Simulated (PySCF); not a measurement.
Gas-phase reaction: 4 GeHCl₃ → 3 GeCl₂ + GeH₄ + 3 Cl₂

Method: PySCF energies plus ideal-gas RRHO corrections (1 bar). † marks an energy on the PBE0/def2-TZVP geometry and frequencies. MP2 and CCSD(T) freeze the core. All species are closed-shell singlets. Ge: all electrons, no relativistic terms. MP2 isn't extrapolated to the basis-set limit; its ΔH°(298 K) is 1221.3 kJ in def2-SVP and 1183.9 kJ in def2-TZVPP. CCSD(T) isn't extrapolated to the basis-set limit; its ΔH°(298 K) is 1120.0 kJ in def2-SVP and 1104.7 kJ in def2-TZVPP. The harmonic model lacks anharmonicity and excited electronic states, which grow with temperature; levels with a mode under 35 cm⁻¹ are left out.

ΔH° and ΔS° at 298 K: BLYP/def2-TZVP† 813 kJ, 454 J/K; CCSD(T)/def2-SVP† 1120 kJ, 454 J/K; HF/def2-TZVP† 1118 kJ, 454 J/K; MP2/def2-SVP† 1221 kJ, 454 J/K; MP2/def2-TZVPP† 1184 kJ, 454 J/K.

Q: With the heat capacities included, give log10 K (1 bar) at 800, 1000, 1200, 1600, 2000 K from BLYP/def2-TZVP†, CCSD(T)/def2-SVP†, HF/def2-TZVP†, MP2/def2-SVP†, MP2/def2-TZVPP†.

A: 
```
T (K)  BLYP/def2-TZVP†  CCSD(T)/def2-SVP†  HF/def2-TZVP†  MP2/def2-SVP†  MP2/def2-TZVPP†
-----  ---------------  -----------------  -------------  -------------  ---------------
800              -29.9              -49.9          -49.8          -56.6            -54.1
1000             -19.5              -35.6          -35.4          -40.9            -38.9
1200             -12.7              -26.0          -25.9          -30.4            -28.8
1600              -4.2              -14.2          -14.2          -17.5            -16.3
2000               0.7               -7.3           -7.2           -9.9             -8.9
```
